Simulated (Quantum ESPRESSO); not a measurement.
**Input and output of a self-consistent single point for MgBr2 (P-3m1, 3 atoms in the cell) (Quantum ESPRESSO)**

Method: LDA (PZ), GBRV 1.5 ultrasoft (LDA) pseudopotentials (plane waves; Quantum ESPRESSO).

This input was run:

```fortran
&control
   calculation = 'scf'
   prefix = 'pwscf'
   outdir = './tmp'
   pseudo_dir = './'
   tprnfor = .true.
   tstress = .true.
/
&system
   ibrav = 0
   nat = 3
   ntyp = 2
   ecutwfc = 40
   ecutrho = 200
   occupations = 'fixed'
   nbnd = 18
/
&electrons
   conv_thr = 1.0d-10
   mixing_beta = 0.7
/
ATOMIC_SPECIES
Mg    24.3050  mg_lda_v1.4.uspp.F.UPF
Br    79.9040  br_lda_v1.4.uspp.F.UPF
CELL_PARAMETERS bohr
   7.10805131     0.00000000     0.00000000
  -3.55402565     6.15575300     0.00000000
   0.00000000     0.00000000    11.79663801
ATOMIC_POSITIONS alat
Mg    0.00000000    0.00000000    0.00000000
Br    0.00000000    0.57735027    0.38748722
Br    0.50000000    0.28867514    1.27212911
K_POINTS automatic
10 10 6  0 0 0
```

Output (repeated stretches shortened):

```
     Message from routine setup:
     using ibrav=0 with symmetry is DISCOURAGED, use correct ibrav instead
     G-vector sticks info
     --------------------
     sticks:   dense  smooth     PW     G-vecs:    dense   smooth      PW
     Sum         685     559    163                24569    17633    2901

     bravais-lattice index     =            0
     lattice parameter (alat)  =       7.1081  a.u.
     unit-cell volume          =     516.1667 (a.u.)^3
     number of atoms/cell      =            3
     number of atomic types    =            2
     number of electrons       =        24.00
     number of Kohn-Sham states=           18
     kinetic-energy cutoff     =      40.0000  Ry
     charge density cutoff     =     200.0000  Ry
     scf convergence threshold =      1.0E-10
     mixing beta               =       0.7000
     number of iterations used =            8  plain     mixing
     Exchange-correlation=  SLA  PZ   NOGX NOGC
                           (   1   1   0   0   0   0   0)

     crystal axes: (cart. coord. in units of alat)
               a(1) = (   1.000000   0.000000   0.000000 )
               a(2) = (  -0.500000   0.866025   0.000000 )
               a(3) = (   0.000000   0.000000   1.659616 )

     reciprocal axes: (cart. coord. in units 2 pi/alat)
               b(1) = (  1.000000  0.577350 -0.000000 )
               b(2) = (  0.000000  1.154701  0.000000 )
               b(3) = (  0.000000 -0.000000  0.602549 )

     ./mg_lda_v1.4.uspp.F.UPF
     Pseudo is Ultrasoft, Zval = 10.0
     Using radial grid of  821 points,  7 beta functions with:
     Q(r) pseudized with  8 coefficients,  rinner =    1.200   1.200   1.200
                                                       1.200   1.200

     ./br_lda_v1.4.uspp.F.UPF
     Pseudo is Ultrasoft + core correction, Zval =  7.0
     Using radial grid of  879 points,  6 beta functions with:
     Q(r) pseudized with  8 coefficients,  rinner =    1.100   1.100   1.100
                                                       1.100   1.100

     atomic species   valence    mass     pseudopotential
     Mg               10.00    24.30500     Mg( 1.00)
     Br                7.00    79.90400     Br( 1.00)

     12 Sym. Ops., with inversion, found

   Cartesian axes

     site n.     atom                  positions (alat units)
         1        Mg     tau(   1) = (   0.0000000   0.0000000   0.0000000  )
         2        Br     tau(   2) = (   0.0000000   0.5773503   0.3874872  )
         3        Br     tau(   3) = (   0.5000000   0.2886751   1.2721291  )

     number of k points=    72
                       cart. coord. in units 2pi/alat
        k(    1) = (   0.0000000   0.0000000   0.0000000), wk =   0.0033333
        k(    2) = (   0.0000000   0.0000000   0.1004248), wk =   0.0066667
        k(    3) = (   0.0000000   0.0000000   0.2008496), wk =   0.0066667
   [... 69 lines left out ...]

     Dense  grid:    24569 G-vectors     FFT dimensions: (  32,  32,  54)

     Smooth grid:    17633 G-vectors     FFT dimensions: (  30,  30,  48)

     Initial potential from superposition of free atoms

     starting charge      23.6998, renormalised to      24.0000

     Self-consistent Calculation

     iteration #  1     ecut=    40.00 Ry     beta= 0.70
     Davidson diagonalization with overlap
     ethr =  1.00E-02,  avg # of iterations =  5.7

     Threshold (ethr) on eigenvalues was too large:
     Diagonalizing with lowered threshold

     Davidson diagonalization with overlap
     ethr =  2.95E-04,  avg # of iterations =  4.1

     total energy              =    -218.49602412 Ry
     estimated scf accuracy    <       0.07105357 Ry

     iteration #  2     ecut=    40.00 Ry     beta= 0.70
     Davidson diagonalization with overlap
     ethr =  2.96E-04,  avg # of iterations =  2.2

     total energy              =    -218.51161508 Ry
     estimated scf accuracy    <       0.00742872 Ry

     iteration #  3     ecut=    40.00 Ry     beta= 0.70
     Davidson diagonalization with overlap
     ethr =  3.10E-05,  avg # of iterations =  3.5

     total energy              =    -218.51287506 Ry
     estimated scf accuracy    <       0.00106859 Ry

   [... 3 blocks of this kind left out ...]

     iteration #  7     ecut=    40.00 Ry     beta= 0.70
     Davidson diagonalization with overlap
     ethr =  1.99E-10,  avg # of iterations =  2.2

     total energy              =    -218.51320338 Ry
     estimated scf accuracy    <          3.6E-09 Ry

     iteration #  8     ecut=    40.00 Ry     beta= 0.70
     Davidson diagonalization with overlap
     ethr =  1.49E-11,  avg # of iterations =  2.3

     End of self-consistent calculation

          k = 0.0000 0.0000 0.0000 (  2201 PWs)   bands (ev):

   -70.6546 -38.0889 -38.0880 -38.0880 -11.3701 -10.5941  -0.8864   2.1705
     2.1705   2.6342   2.6342   2.7801   7.0992   8.5363  11.6060  11.6060
    12.2307  12.8889

          k = 0.0000 0.0000 0.1004 (  2214 PWs)   bands (ev):

   -70.6546 -38.0889 -38.0880 -38.0880 -11.3444 -10.6288  -0.7415   2.1862
     2.1862   2.4582   2.6175   2.6175   7.4080   8.5620  11.5576  11.5577
    12.2028  12.7903

   [... 70 blocks of this kind left out ...]

     highest occupied, lowest unoccupied level (ev):     2.7801    7.0992

!    total energy              =    -218.51320338 Ry
     estimated scf accuracy    <          5.1E-11 Ry

     The total energy is the sum of the following terms:
     one-electron contribution =    -133.77011568 Ry
     hartree contribution      =      71.00044540 Ry
     xc contribution           =     -68.26025722 Ry
     ewald contribution        =     -87.48327588 Ry

     convergence has been achieved in   8 iterations

     Forces acting on atoms (cartesian axes, Ry/au):

     atom    1 type  1   force =     0.00000000   -0.00000000    0.00000000
     atom    2 type  2   force =    -0.00000000   -0.00000000    0.01068266
     atom    3 type  2   force =     0.00000000    0.00000000   -0.01068266

     Total force =     0.015108     Total SCF correction =     0.000020

          total   stress  (Ry/bohr**3)                   (kbar)     P=        7.82
   0.00004447  -0.00000000   0.00000000            6.54       -0.00        0.00
  -0.00000000   0.00004447   0.00000000           -0.00        6.54        0.00
   0.00000000   0.00000000   0.00007048            0.00        0.00       10.37

   JOB DONE.
```

The run converged in 8 iterations.

The starting cell comes from a database of computed structures (which also holds hypothetical and non-ambient phases and stackings), without a prior relaxation at this level. Its lattice was rescaled by a random factor within 2.5 % of one.

Cost on one core of a shared machine: roughly 40 s.
